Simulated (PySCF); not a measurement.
Gas-phase reaction: BF3.NH3 + 2 HBNH ⇌ 3 BF + NH + 2 NH3

Energies from PySCF, thermal terms from the rigid-rotor harmonic-oscillator model, ideal gas at 1 bar. † marks an energy on the PBE0/def2-TZVP geometry and frequencies; other levels use their own. MP2 freezes the core. 6-31G* has spherical d functions here. Open shells (unrestricted): NH (multiplicity 3); the rest are closed-shell singlets. B3LYP is the form with VWN-RPA correlation. Adducts (BF3.NH3) have no counterpoise correction, and HF, PBE, BLYP, B3LYP and PBE0 lack dispersion. BF3.NH3, HBNH: computed as isolated molecules; such fragments, hydroxides, amides, oligomers or adducts are transient or little studied in the gas. MP2 isn't extrapolated to the basis-set limit.

MP2/def2-TZVPP† gives ΔH°(298 K) = 1175 kJ.

Q: What do MP2/def2-SVP†, B3LYP/6-31G*, PBE/def2-TZVP† give?

A: MP2/def2-SVP†: 1225 kJ; B3LYP/6-31G*: 1157 kJ; PBE/def2-TZVP†: 1165 kJ. For scale, ΔH°(298 K) is 1175 kJ at this level, 1115 kJ at ωB97M-V/def2-TZVP†, and runs from 865 to 1652 kJ over the 20 levels computed.
